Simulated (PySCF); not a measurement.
Sb(F)(TeH)2 (FH2SbTe2), SMILES [F][Sb]([TeH])[TeH].

Geometry: B3LYP-D3(BJ)/def2-SVP. The def2 effective core potentials stand for the cores of Sb, Te; spin–orbit coupling is left out.

Method: B3LYP-D3(BJ)/def2-SVP in PySCF.

Frequencies are harmonic and unscaled.

Problem. List the normal modes with their intensities. (Estimate from the structure and the level; the computed values follow.)

Solution. 
```csv
mode,ν (cm⁻¹),IR (km/mol),moving atoms (share of kinetic energy)
1,51,0.1,"Te 82 %, Sb 14 %"
2,104,3.0,"F 78 %, Te 11 %, H 9 %"
3,116,2.2,"F 54 %, H 26 %, Te 11 %, Sb 9 %"
4,148,0.6,"H 67 %, F 17 %, Te 11 %"
5,157,2.7,"H 64 %, Te 20 %, Sb 14 %"
6,192,10.2,"Sb 52 %, Te 37 %"
7,198,10.7,"Sb 43 %, Te 29 %, H 24 %"
8,511,7.6,H 98 %
9,575,1.4,H 98 %
10,596,71.2,"F 86 %, Sb 14 %"
11,2090,45.6,H 99 %
12,2092,40.0,H 99 %
```
